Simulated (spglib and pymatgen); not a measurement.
Space group Pm-3m (No. 221); a = b = c = 3.9428 Å, α = β = γ = 90.00°

```json
[
 {"atom": "Mn", "site": "3c", "symmetry": "4/mm.m", "x": "0.0000", "y": "0.5000", "z": "0.5000"},
 {"atom": "Pd", "site": "1a", "symmetry": "m-3m", "x": "0.0000", "y": "0.0000", "z": "0.0000"},
 {"atom": "N", "site": "1b", "symmetry": "m-3m", "x": "0.5000", "y": "0.5000", "z": "0.5000"}
]
```

The cell is strained by -2 % along [001]; perpendicular directions and fractional coordinates are kept.

Q: What space group results, and how do the sites split?

A: Tetragonal, point group 4/mmm (order 16, from 48), Pearson symbol tP5. Sites in one of the equivalent settings:

Space group P4/mmm (No. 123); a = b = 3.943 Å, c = 3.864 Å, α = β = γ = 90.00°

| atom | site | symmetry | x | y | z |
|---|---|---|---|---|---|
| Mn | 2e | mmm. | 0.0000 | 0.5000 | 0.5000 |
| Mn | 1c | 4/mmm | 0.5000 | 0.5000 | 0.0000 |
| Pd | 1a | 4/mmm | 0.0000 | 0.0000 | 0.0000 |
| N | 1d | 4/mmm | 0.5000 | 0.5000 | 0.5000 |

The structure is the DFT-relaxed one (GGA, GGA+U or r2SCAN) of Materials Project entry mp-10198. By spglib and pymatgen, symprec 0.01 Å.
